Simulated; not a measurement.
Planning a run of the program on ZnAs2 (P2_1/c). The input:

```yaml
crystal:
  lattice:
    - [9.287, 0.0, 0.0]
    - [0.0, 7.691, 0.0]
    - [-1.7036414537, 0.0, 7.8267302111]
  atoms:
    - { symbol: Zn, position: [0.3925, 0.0963, 0.2207] }
    - { symbol: Zn, position: [0.6075, 0.5963, 0.2793] }
    - { symbol: Zn, position: [0.6075, 0.9037, 0.7793] }
    - { symbol: Zn, position: [0.3925, 0.4037, 0.7207] }
    - { symbol: Zn, position: [0.0809, 0.7479, 0.3957] }
    - { symbol: Zn, position: [0.9191, 0.2479, 0.1043] }
    - { symbol: Zn, position: [0.9191, 0.2521, 0.6043] }
    - { symbol: Zn, position: [0.0809, 0.7521, 0.8957] }
    - { symbol: As, position: [0.2414, 0.4918, 0.4368] }
    - { symbol: As, position: [0.7586, 0.9918, 0.0632] }
    - { symbol: As, position: [0.7586, 0.5082, 0.5632] }
    - { symbol: As, position: [0.2414, 0.0082, 0.9368] }
    - { symbol: As, position: [0.3803, 0.4224, 0.2226] }
    - { symbol: As, position: [0.6197, 0.9224, 0.2774] }
    - { symbol: As, position: [0.6197, 0.5776, 0.7774] }
    - { symbol: As, position: [0.3803, 0.0776, 0.7226] }
    - { symbol: As, position: [0.0691, 0.2532, 0.3919] }
    - { symbol: As, position: [0.9309, 0.7532, 0.1081] }
    - { symbol: As, position: [0.9309, 0.7468, 0.6081] }
    - { symbol: As, position: [0.0691, 0.2468, 0.8919] }
    - { symbol: As, position: [0.2401, 0.013, 0.4345] }
    - { symbol: As, position: [0.7599, 0.513, 0.0655] }
    - { symbol: As, position: [0.7599, 0.987, 0.5655] }
    - { symbol: As, position: [0.2401, 0.487, 0.9345] }
kpoints:
  mp_grid: { grid: [2, 4, 4] }
hamiltonian:
  xc: r2scan
scf:
  occupations: { method: fixed }
gw:
  n_empty_bands: 383
  ecut_chi: 110
  qp_bands: [v1, c1]
  qp_kpoints: []
  bse:
    transition_bands: [v3, c3]
    qp_source: scissors
    spin: singlet
    broadening: 0.1
    e_max: 3
    de: 0.05
    n_excitons: 8
    scissors: 0.391
```

```sh
dft run input.yaml --threads 3 --pin off --max-ram 92160MiB --backend cuda --events-out ev --progress --plain --runs-dir out --devices 1 --max-vram 13GiB
```

How long will it take on 1 × NVIDIA H100 80GB HBM3 (shared by 6 runs) with 3 threads of AMD EPYC 7R13 (Zen 3), shared host, and how much memory?

It took 3.6 min; on shared hardware allow 1.8 min to 7.3 min. Peak host memory was 7.2 GiB. The sizes that set the cost: 14167 plane waves a state, 18 irreducible k points, 551 bands summed, 1481 plane waves in the screening, 386 rows in the electron-hole matrix and 10 SCF cycles.

The matrix is small, so building the kernel's matrix elements and any screening outweighs its diagonalisation.

[Paths, hosts, dates, memory and timing lines, banners, echoed tables and standing remarks are left out of the program output.]

[Logs are printed without paths, hosts, clocks, repeated set-up lines and the standing remarks that a program may print on its own settings, such as how far it seeks lower states.]

[Runs of the session that timed out or met a known fault of the program may be left out.]

[Cells called generated may have been cut or substituted from an entry of the Crystallography Open Database or the Materials Project.]

[Hosts, paths, dates, database ids (printed as entryN), source tags and the programs' standing remarks are cut or masked in the printed files.]
